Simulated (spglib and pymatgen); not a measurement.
# LuB2C in Pbam

Space group Pbam (No. 55); a = 6.655 Å, b = 6.773 Å, c = 3.577 Å, α = 90.00°, β = 90.00°, γ = 90.00°

```json
[
 {"atom": "Lu", "site": "4h", "symmetry": "..m", "x": "0.3110", "y": "0.3064", "z": "0.5000"},
 {"atom": "B", "site": "4g", "symmetry": "..m", "x": "0.0966", "y": "0.0927", "z": "0.0000"},
 {"atom": "B", "site": "4g", "symmetry": "..m", "x": "0.3469", "y": "0.0324", "z": "0.0000"},
 {"atom": "C", "site": "4g", "symmetry": "..m", "x": "0.0412", "y": "0.3216", "z": "0.0000"}
]
```

All C atoms are moved by 0.15 Å along [100], the rest is kept.

Q: What space group results, and how do the sites split?

A: Orthorhombic, point group mm2 (order 4, from 8), Pearson symbol oP16. (No energy is implied.) Sites in one of the equivalent settings:

Space group Pmc2₁ (No. 26); a = 3.577 Å, b = 6.773 Å, c = 6.655 Å, α = β = γ = 90.00°

```csv
atom,site,symmetry,x,y,z
Lu,2b,m..,0.5000,0.4436,0.3110
Lu,2b,m..,0.5000,0.0564,0.6890
B,2a,m..,0.0000,0.6573,0.0966
B,2a,m..,0.0000,0.1573,0.4034
B,2a,m..,0.0000,0.7176,0.3469
B,2a,m..,0.0000,0.2176,0.1531
C,2a,m..,0.0000,0.4284,0.0637
C,2a,m..,0.0000,0.0716,0.9814
```

Structure: Materials Project mp-1105800, relaxed with DFT. Worked out with spglib and pymatgen to 0.01 Å.
